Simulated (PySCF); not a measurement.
Gas-phase reaction: 4 SiH2ClNH2 + 2 HCl = Si(NH2)4 + 3 SiH2Cl2 + 4 H

Energies from PySCF (xtb for GFN2), thermal terms from the rigid-rotor harmonic-oscillator model, ideal gas at 1 bar. † marks an energy on the PBE0/def2-TZVP geometry and frequencies; other levels use their own. MP2 freezes the core. 6-31G* has spherical d functions here. Open shells (unrestricted): H (multiplicity 2); the rest are closed-shell singlets. GFN2 has no spin-polarisation term. B3LYP is the form with VWN-RPA correlation. SiH2ClNH2, Si(NH2)4: computed as isolated molecules; such fragments, hydroxides, amides, oligomers or adducts are transient or little studied in the gas. MP2 isn't extrapolated to the basis-set limit.

```
level               ΔH°(298 K), kJ
------------------  --------------
B3LYP/6-31G*                   736
GFN2-xTB                       [?]
HF/6-31G*                      511
HF/def2-TZVP†                  520
M06-2X/def2-TZVP†              676
MP2/def2-SVP†                  [?]
MP2/def2-TZVPP†                648
PBE/def2-SVP                   686
PBE/def2-TZVP†                 [?]
LDA/def2-TZVP†                 740
ωB97M-V/def2-TZVP†             [?]
```

Question: What belongs in the gaps?

Answer: 
- GFN2-xTB, ΔH°(298 K), kJ: 932
- MP2/def2-SVP†, ΔH°(298 K), kJ: 642
- PBE/def2-TZVP†, ΔH°(298 K), kJ: 678
- ωB97M-V/def2-TZVP†, ΔH°(298 K), kJ: 691
